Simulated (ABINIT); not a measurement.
ABINIT 10.0.3, DFT, PBE, plane waves, JTH v2.0 PBE PAW: diamond-structure Si, atoms displaced (Si32), 32 atoms. Basis and mesh were picked for this test and aren't claimed converged.

| Quantity | Result |
|---|---|
| cell | 10.86, 10.86, 5.43 Å; 90, 90, 90° |
| distance to the nearest atom | 2.25 to 2.37 Å |
| task | scf |
| ecut | 15 Ha |
| pawecutdg | 30 Ha |
| nband | 80 |
| k mesh (ngkpt) | 1×1×1 |
| shiftk | 0×0×0 |
| nstep | 100 |
| tolvrs | 1e-09 |
| occopt | 1 |
| diemac | 12 |
| prtwf | 0 |
| prtden | 0 |
| paral_kgb | 1 |
| ranks over k-points and spins (np_spkpt) | 1 |
| ranks over bands (npband) | 4 |
| ranks over FFT planes (npfft) | 1 |
| iscf | 17 (default) |
| npulayit | 7 (default) |
| diemix | 0.7 (default) |
| dielng | 1.07748 (default) |
| kptopt | 1 (default) |
| k-points after symmetry | 1 |
| bands | 80 |
| symmetry operations | 1 |

Hardware: AMD EPYC (Zen 5), 96 cores on 1 socket, no SMT, 12 L3 cache groups.

Each time is the median wall time of two to five repeats, run one at a time on the otherwise empty machine; start-up is included. Processes are pinned to neighbouring cores unless said otherwise. The build: conda-forge: MPICH, OpenBLAS, FFTW3, no OpenMP, no ScaLAPACK; another build can shift the numbers. Scratch files lie in a memory file system.

All on 4 ranks. Base settings, kept where nothing else is said: bandpp = 20, wfoptalg = 114, nline = 4 (default). The settings tried:
- nline = 8
- nline = 3
- nline = 2
- the base settings
- wfoptalg = 111
- bandpp = 1
- wfoptalg = 111, nline = 3

Question: Name the extremes: fewest SCF iterations, shortest time, and any that don't converge.

Answer: Fewest SCF iterations, with those close behind: nline = 8 (9); the base settings (10). Shortest time: the base settings, 10 s. No convergence: wfoptalg = 111, nline = 3 (not converged within nstep = 100 iterations); wfoptalg = 111 (not converged within nstep = 100 iterations).

| setting | SCF iterations | wall time |
|---|---|---|
| the base settings | 10 | 10 s |
| bandpp = 1 | 13 | 12 s |
| nline = 8 | 9 | 13 s |
| nline = 3 | 16 | 14 s |
| nline = 2 | 33 | 22 s |
| wfoptalg = 111, nline = 3 | 100 | not converged |
| wfoptalg = 111 | 100 | not converged |

7 planned settings were not run, for want of time.
